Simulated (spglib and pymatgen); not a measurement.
SmMnB4: orthorhombic, a = 6.0170 Å, b = 11.6541 Å, c = 3.4684 Å, α = 90.00°, β = 90.00°, γ = 90.00°.

**Question.** Compute d for (-1 2 2) and (021) and their interplanar angle.

**Answer.** d(-1 2 2) = 1.602 Å, d(021) = 2.980 Å, angle between normals 20.9°; both lie in the zone [-2 1 -2].

**Question.** Compute d for (021) and (112) and their interplanar angle.

**Answer.** d(021) = 2.980 Å, d(112) = 1.650 Å, angle between normals 27.2°; both lie in the zone [3 1 -2].

**Question.** Give the spacings of the planes (012) and (3 0 -2) and the angle between them.

**Answer.** d(012) = 1.715 Å, d(3 0 -2) = 1.312 Å, angle between normals 138.4°; both lie in the zone [-2 6 -3].

The structure is the DFT-relaxed one (GGA, GGA+U or r2SCAN) of Materials Project entry mp-22785. Analysis: spglib and pymatgen, 0.01 Å.
